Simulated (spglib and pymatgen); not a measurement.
```
CELL_PARAMETERS angstrom
      6.10698    -3.49647     0.00000
      6.10698     3.49647     0.00000
     -0.13590     0.00000    12.56471
ATOMIC_POSITIONS crystal
  Rb 0.68476 0.64830 0.87477
  Rb 0.31524 0.35170 0.12523
  Rb 0.35170 0.31524 0.62523
  Rb 0.64830 0.68476 0.37477
  Cu 0.04498 0.95502 0.75000
  Cu 0.95502 0.04498 0.25000
  Cu 0.00000 0.00000 0.50000
  Cu 0.00000 0.00000 0.00000
  Cl 0.12300 0.73488 0.36235
  Cl 0.87700 0.26512 0.63765
  Cl 0.26512 0.87700 0.13765
  Cl 0.73488 0.12300 0.86235
  Cl 0.85312 0.82136 0.58887
  Cl 0.14688 0.17864 0.41113
  Cl 0.17864 0.14688 0.91113
  Cl 0.82136 0.85312 0.08887
  Cl 0.81194 0.36140 0.15043
  Cl 0.18806 0.63860 0.84957
  Cl 0.63860 0.18806 0.34957
  Cl 0.36140 0.81194 0.65043
```

### Question
Give the reciprocal lattice vectors (with 2π) and the volume of the Brillouin zone.

### Answer
rows in 1/Å:
```
 0.5144  -0.8985   0.0056
 0.5144   0.8985   0.0056
 0.0000   0.0000   0.5001
```

Zone volume 0.4623 Å⁻³.

### Question
Reduce the Γ-centred 4×4×2 Monkhorst–Pack mesh by symmetry and time reversal: how many points are left?

### Answer
14 of 32.

The structure is the DFT-relaxed one (GGA, GGA+U or r2SCAN) of Materials Project entry mp-568857. Worked out with spglib and pymatgen to 0.01 Å.
